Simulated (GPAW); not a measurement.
# Convergence study of the plane-wave cutoff for CaF2 (I4mm, 3 atoms in the cell)

```
CELL_PARAMETERS angstrom
      0.00000     2.74365     2.74365
      2.74365     0.00000     2.74365
      2.74365     2.74365     0.00000
ATOMIC_POSITIONS crystal
  Ca 0.00911 0.00911 0.99089
  F  0.25000 0.25000 0.25000
  F  0.75000 0.75000 0.75000
```

Method of the run: PBE, GPAW PAW datasets PBE (gpaw-data 1.0.1) (plane waves; GPAW).

Base settings: mode = pw; ecut = 950 eV; xc = PBE; kpts = 3 3 3; mesh shift (steps) = 0 0 0; occupations.name = fermi-dirac; occupations.width = 0.02 eV; nbands = -8; convergence.density = 1e-05 e/electron; convergence.energy = 1e-05 eV/electron.

The second cell is the first with its lattice scaled by 0.98.

The mesh stays at the base's, so the ladder's end is converged at best in this setting alone.

Only quantities that move along the ladder and can be compared are tabulated; the gap is left out on so coarse a mesh.

The count of work is k-points × plane waves × bands × iterations; it is no time. 

The starting cell has typed, rounded lattice constants, without a prior relaxation at this level. Its lattice was rescaled by up to half a per cent. One atom was moved a little off its site on purpose.

| ecut | free energy less the last step's (meV/atom) | energy of the compressed cell less the first (meV/atom) | pressure (GPa) | largest difference of a force vector from the last step's (eV/Å) | count of work / last |
|---|---|---|---|---|---|
| 330 eV | 3110.32 | -95.52 | -140.20 | 0.060 | 0.047 |
| 380 eV | 1144.80 | 94.17 | -63.02 | 0.021 | 0.087 |
| 430 eV | 470.40 | -2.51 | -27.94 | 0.008 | 0.073 |
| 475 eV | 203.44 | 23.37 | -10.09 | 0.005 | 0.070 |
| 520 eV | 116.89 | 21.55 | -2.21 | 0.002 | 0.091 |
| 570 eV | 95.48 | 20.22 | 0.67 | 0.001 | 0.10 |
| 665 eV | 87.27 | 21.90 | 1.06 | 0.001 | 0.12 |
| 760 eV | 71.09 | 21.78 | 0.18 | 0.000 | 0.15 |
| 855 eV | 47.80 | 21.87 | -0.08 | 0.001 | 0.44 |
| 950 eV | 28.01 | 21.26 | 0.20 | 0.001 | 0.21 |
| 1045 eV | 14.49 | 21.66 | 0.62 | 0.001 | 0.32 |
| 1140 eV | 6.64 | 21.39 | 1.00 | 0.000 | 0.36 |
| 1280 eV | 1.82 | 21.36 | 1.32 | 0.000 | 0.38 |
| 1425 eV | 0.32 | 21.43 | 1.45 | 0.000 | 0.38 |
| 1660 eV | 0.03 | 21.38 | 1.49 | 0.000 | 0.54 |
| 1900 eV | 0.00 | 21.43 | 1.50 | 0.001 | 0.80 |
| 2280 eV | 0.00 | 21.41 | 1.51 | 0.000 | 1.0 |

Coarsest ecut that holds the free energy within 0.5 meV/atom of the last step, with all finer ones: 1425 eV, at 0.38 of the last step's count of work; the step before is off by 1.8 meV/atom.

Coarsest ecut that holds the pressure within 0.05 GPa of the last step, with all finer ones: 1660 eV; the step before is off by 0.06 GPa.

Coarsest ecut that holds the forces within 0.005 eV/Å of the last step, with all finer ones: 520 eV, at 0.091 of the last step's count of work; the step before is off by 0.005 eV/Å.

The energy difference between the two cells stays within 1 meV/atom of the last step's from 665 eV on, the total only from 1425 eV on: much of the error is common to both cells and cancels.

At the lowest cutoff the pressure lies 142 GPa under the last step's, the usual sign of Pulay stress in an incomplete plane-wave basis.
